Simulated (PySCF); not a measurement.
Gas-phase reaction: 3 SF₃ → 2 SF₄ + SF

Method: PySCF energies plus ideal-gas RRHO corrections (1 bar). Table values come from the NASA 1993 polynomials. After a fit of one offset per element over all species, the range-separated, M06-2X, PBE0/def2-QZVP and CCSD(T)/def2-TZVPP enthalpies, where run, lie to one side of the table for SF₃ (+47 kJ/mol): a fault of the table's entry, another state or a shared error of the levels is possible; this was not checked at source. † marks an energy on the PBE0/def2-TZVP geometry and frequencies; other levels use their own. MP2 and CCSD(T) freeze the core. Open shells (unrestricted): SF₃ (multiplicity 2), SF (multiplicity 2); the rest are closed-shell singlets. Spin-orbit splitting is ignored; it lowers the true energy and changes the entropy of SF. B3LYP is the form with VWN-RPA correlation. For this reaction the table lies outside the span of B3LYP, CCSD(T), M06-2X, MP2, PBE0, r2SCAN, ωB97M-V, ωB97X-V in their largest bases here; which side is off was not settled. MP2 isn't extrapolated to the basis-set limit. CCSD(T) isn't extrapolated to the basis-set limit. The table's entry may be an old estimate for SF₃, SF₄, SF (not checked at source).

| level | ΔH°(298 K), kJ |
|---|---|
| table | -4.3 |
| B3LYP/def2-TZVP† | ___ |
| CCSD(T)/def2-SVP† | -190.8 |
| CCSD(T)/def2-TZVPP† | ___ |
| MP2/def2-TZVPP† | -210.4 |
| PBE/def2-TZVP† | ___ |
| PBE0/def2-SVP† | -143.1 |
| PBE0/def2-TZVP | -144.3 |
| ωB97X-V/def2-TZVP† | ___ |

**Question.** Some entries are withheld; supply them.

**Answer.** 
- B3LYP/def2-TZVP†, ΔH°(298 K), kJ: -128.5
- CCSD(T)/def2-TZVPP†, ΔH°(298 K), kJ: -202.4
- PBE/def2-TZVP†, ΔH°(298 K), kJ: -94.9
- ωB97X-V/def2-TZVP†, ΔH°(298 K), kJ: -168.4
